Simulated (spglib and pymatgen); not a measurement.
**LuNi₂B₂C: one structure**

An unreduced description of a crystal follows.

```
LuNi2B2C
1.0
   -1.73301     1.73301    -5.27319
    1.73301     1.73301    -5.27319
    3.46602     0.00000   -10.54638
B C Lu Ni
2 1 1 2
Direct
  0.18932   0.26953   0.44077
  0.90736   0.55149   0.15881
  0.04834   0.41051   0.29979
  0.54834   0.91051   0.79979
  0.79834   0.66051   0.54979
  0.29834   0.16051   0.04979
```

Task: Reduce this cell to its standard setting and name the space group.

Result: Tetragonal, point group 4/mmm, Pearson symbol tI12; the primitive cell holds 6 atoms. Sites, in one of the equivalent choices of origin:

Space group I4/mmm (No. 139); a = b = 3.466 Å, c = 10.546 Å, α = β = γ = 90.00°

```json
[
 {"atom": "Lu", "site": "2a", "symmetry": "4/mmm", "x": "0.0000", "y": "0.0000", "z": "0.0000"},
 {"atom": "Ni", "site": "4d", "symmetry": "-4m2", "x": "0.0000", "y": "0.5000", "z": "0.2500"},
 {"atom": "B", "site": "4e", "symmetry": "4mm", "x": "0.0000", "y": "0.0000", "z": "0.3590"},
 {"atom": "C", "site": "2b", "symmetry": "4/mmm", "x": "0.0000", "y": "0.0000", "z": "0.5000"}
]
```

The structure is the DFT-relaxed one (GGA, GGA+U or r2SCAN) of Materials Project entry mp-6544. By spglib and pymatgen, symprec 0.01 Å.
